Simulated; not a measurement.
Output of an unnamed-code run (abridged):

```
WARN output.stress: scf.convergence.dr2_threshold = 1e-7 eV (the SCF's general default) is looser than the 7e-10 eV advised for a printed stress (1e-10 eV for …
WARN output.stress: scf.exx.energy_threshold = 1e-6 eV is looser than the 7e-8 eV advised for a stress under a hybrid functional (1e-8 eV for each atom of the …
WARN dft: RAYON_NUM_THREADS=1 ignored (pool sized by the plan → 1); use --threads N
basis.fft_grid_basis auto: the FFT boxes are laid along the combinations [[1, 0, 1], [0, 1, 1], [0, 0, 1]] of the cell's own vectors, 5.030, 5.030 and 9.516 Å …
Pseudopotentials: kind: paw
Pseudopotential: Sr, paw, valence charge 10
Pseudopotential: Bi, paw, valence charge 15
Pseudopotential: O, paw, valence charge 6
Crystal: 7 atoms, lattice volume = 223.311 Å³
Basis set: ecut = 420 eV, 4321 PW (Γ), FFT grids on a1+a3, a2+a3, a3, exchange–correlation on 72×72×128 points (8 copies of the dense FFT grid, shifted against one another)
Bands: 46, of which v1, the nominal top of the filled ones, is band 38 counted from 1 (37 counted from 0)
Symmetry: 1 space group operations
Space group: P1 (ITA 1), of the structure as read, at distance tolerance 6.1e-5 Å
k-points: 8 of 12 (time reversal used)
PAW frozen core: Sr, regenerated for the run's functional, and the local potential with it
PAW frozen core: Bi, regenerated for the run's functional, and the local potential with it
PAW frozen core: O, regenerated for the run's functional, and the local potential with it
Initial density: superposition of atomic densities (neutral atoms: chi_scale 0, normalization atom), corrected by the library's trained network
Initial wavefunctions: pseudopotential atomic-orbital guess
Eigensolver: davidson
Functional: x = pbe(κ = 0.804, μ = 0.2195149727645171), c = pbe(β = 0.06672455060314922), warm-up for x = pbe(κ = 0.804, μ = 0.2195149727645171) + 0.25 (exact − pbe) at short range (hse, ω = 0.20786987370883472 Å⁻¹), c = pbe(β = [...]
   [... inner SCF lines left out ...]
SCF 1 stopped early in 5 iterations: F = -39545.247035 eV  dr2 = 4.14e-5
Functional: x = pbe(κ = 0.804, μ = 0.2195149727645171) + 0.25 (exact − pbe) at short range (hse, ω = 0.20786987370883472 Å⁻¹), c = pbe(β = 0.06672455060314922); HSE06 as pw.x's `hse` composes it (authors' and Libxc's form: `xc: wpbeh`)
Exchange kernel: α = 0.2500, screened, ω = 0.2079 Å⁻¹, Wigner–Seitz truncation, v(0) = 1019.1580 eV·Å³, q-mesh 2×2×3, nearest image of the exchange supercell L = 13.85 Å, pair-density grid 36×36×60, without the augmentation charges, whose exchange [...]
SCF 2 stopped early in 8 iterations: F = -39563.494909 eV  dr2 = 4.70e-6
hybrid outer 1: dexx = +2.502e-2 eV, tail = 3.99e-5 eV
Exchange kernel: α = 0.2500, screened, ω = 0.2079 Å⁻¹, Wigner–Seitz truncation, v(0) = 1019.1580 eV·Å³, q-mesh 2×2×3, nearest image of the exchange supercell L = 13.85 Å, pair-density grid 36×36×60, without the augmentation charges, whose exchange [...]
SCF 3 converged in 4 iterations: F = -39563.494769 eV  dr2 = 2.58e-9
hybrid outer 2: dexx = +4.769e-7 eV, tail = 1.86e-8 eV, Δε = 1.57e-3 eV (about 4.16e-5 eV left of the loop's levels), ΔF = 1.34e-2 eV/Å (tail 1.52e-3)
Exchange kernel: α = 0.2500, screened, ω = 0.2079 Å⁻¹, Wigner–Seitz truncation, v(0) = 1019.1580 eV·Å³, q-mesh 2×2×3, nearest image of the exchange supercell L = 13.85 Å, pair-density grid 36×36×60, without the augmentation charges, whose exchange [...]
SCF 4 converged in 2 iterations: F = -39563.494769 eV  dr2 = 3.65e-10
hybrid outer 3: dexx = +4.428e-10 eV, tail = 7.80e-10 eV, Δε = 5.95e-5 eV (about 1.43e-5 eV left of the loop's levels), ΔF = 4.88e-5 eV/Å (tail 1.60e-4)
hybrid SCF converged: 3 outer / 14 inner (+5 warm-up), last move |dexx| = 4.43e-10 eV, tail = 7.80e-10 eV
Stability not checked (fock_operator)
Free energy (F): -39563.494769 eV
Frozen-core exchange: fock
Harris-Foulkes:  -39563.494769 eV  (|F-HF|=2.84e-10)
Internal energy: -39563.494769 eV  (E = F + TS)
E sigma→0 (E₀):  -39563.494769 eV
Fermi energy:    8.582472 eV
--- Per-component energies (eV) ---
  E_band       = -740.491285
  E_kinetic    = 1763.121192
  E_local      = -6509.402167  (includes V_loc(G=0)·N_el)
  E_nonlocal   = 1969.373255
  E_hartree    = 1986.392156
  E_xc         = -855.798169
  E_vxc        = -822.422085  (∫ρ·V_xc dr)
  E_exx        = -182.590333  (= α·E_x^exact, valence–valence)
  E_paw        = -32315.654105  (= ΣΔE_a)
  E_vpaw       = -748.765998  (= ΣTr[D̂ρ^β])
  E_aug_tail   = 0.001493  (compensation charges beyond the density's cutoff)
  E_ewald      = -5417.726273
  E_core_change = -1.211817  (= ΣΔE_core)
  E_smearing   = -0.000000  (= −TS)
  E_closure    = -0.000001  (closes the sum)
  Σ components = -39563.494769   (vs F -39563.494769, Δ=0.00e0)
--- Forces (eV/Å), atoms counted from 1 ---
  atom   1  Sr    -0.06638976    -0.11966083    -0.05373406
  atom   2  Sr    -0.06088542    -0.00788336     0.12562501
  atom   3  Sr    -0.14631903     0.05952151    -0.30193373
  atom   4  Sr     0.01559064    -0.16251292    -0.09282106
  atom   5  Bi     0.11119741    -0.16181983     0.02457639
  atom   6  Bi     0.17741922     0.01884146     0.23114201
  atom   7  O     -0.03060996     0.37351676     0.06716630
  max |Σ_I F_I| component: 2.09e-5 eV/Å
--- Stress (GPa, compression-positive) ---
       -0.448809      -0.027591      -0.052876
       -0.027591      -0.215774      -0.050035
       -0.052876      -0.050035      -0.055286
  P = ⅓ Tr σ = -0.2400 GPa (-2.400 kbar)
  The stress holds the Pulay correction. Without it, at fixed plane waves, as pw.x and ABINIT print it: P = -0.2893 GPa
--- Band table (eV; the first three rows and the last of 8) ---
  k-point 0: bands = ["-30.6279", "-30.2726", "-29.8590", "-29.7411", "-15.3113", "-15.3057", "-15.3052", "-15.3030", "-15.3020", "-15.1729", "-15.1620", "-15.1606", "-15.1574", "-15.1496", "-11.9719", "-11.4051", "-11.3555", "-11.3494", "-11.0712", [...]
  k-point 1: bands = ["-30.6269", "-30.2712", "-29.8216", "-29.7749", "-15.3131", "-15.3057", "-15.3048", "-15.3028", "-15.2978", "-15.1728", "-15.1636", "-15.1606", "-15.1578", "-15.1453", "-12.8293", "-11.3919", "-11.3735", "-11.3632", "-11.0699", [...]
  k-point 2: bands = ["-30.6272", "-30.2716", "-29.8173", "-29.7808", "-15.3149", "-15.3065", "-15.3056", "-15.3031", "-15.2985", "-15.1738", "-15.1659", "-15.1610", "-15.1575", "-15.1467", "-12.5527", "-11.3964", "-11.3876", "-11.3350", "-11.0774", [...]
  k-point 7: bands = ["-30.6275", "-30.2721", "-29.8455", "-29.7535", "-15.3126", "-15.3062", "-15.3050", "-15.3028", "-15.3007", "-15.1733", "-15.1633", "-15.1606", "-15.1577", "-15.1482", "-12.3328", "-11.4019", "-11.3610", "-11.3536", "-11.0687", [...]
```

The structure:

```
CELL_PARAMETERS angstrom
     -2.51502     2.51502     8.82609
      2.51502    -2.51502     8.82609
      2.51502     2.51502    -8.82609
ATOMIC_POSITIONS crystal
  Sr 0.84403 0.84123 0.01141
  Sr 0.17518 0.17605 0.00997
  Sr 0.99776 0.50711 0.50245
  Sr 0.49914 0.99742 0.50182
  Bi 0.64648 0.63029 0.00286
  Bi 0.35559 0.34742 0.98619
  O  0.97142 0.99008 0.98530
```

Problem. Write an input that gives this output.

Solution. Other spellings and defaults could give the same log, and not every line can be read from it. The input that was run (DFT, HSE06, plane waves, default PAW files made with PBE):

Input for the unnamed code:
```yaml
# Sr4Bi2O
crystal:
  lattice:
    - [-2.515020, 2.515020, 8.826085]
    - [2.515020, -2.515020, 8.826085]
    - [2.515020, 2.515020, -8.826085]
  atoms:
    - { symbol: Sr, position_ang: [0.021634, 0.035743, 14.773613] }
    - { symbol: Sr, position_ang: [0.027275, 0.022899, 3.011963] }
    - { symbol: Sr, position_ang: [0.029672, 2.497646, 8.847444] }
    - { symbol: Sr, position_ang: [2.515254, 0.008906, 8.779704] }
    - { symbol: Bi, position_ang: [-0.033515, 0.047906, 11.243673] }
    - { symbol: Bi, position_ang: [-0.055265, -0.014185, 6.326644] }
    - { symbol: O, position_ang: [0.009965, -0.083896, 17.442056] }
basis:
  ecutwfc: 420.0 eV
kpoints:
  mp_grid: { grid: [2, 2, 3] }
hamiltonian:
  xc: hse06
  pseudopotentials: { kind: paw }
scf:
  occupations: { method: gaussian, width: 0.02 eV }
output:
  forces: true
  eigenvalues: true
  stress: true
```

The starting cell comes from a database of computed structures (which also holds hypothetical and non-ambient phases and stackings), without a prior relaxation at this level. Its atoms were displaced at random from the sites of space group no. 107. Spin-orbit coupling is off. The unnamed code's pressure includes its estimate of the finite-basis (Pulay) stress. Another mesh or the band path of this cell gives a smaller gap, so this value is not converged in the mesh.

The unnamed code is a quantum-chemistry and plane-wave program.
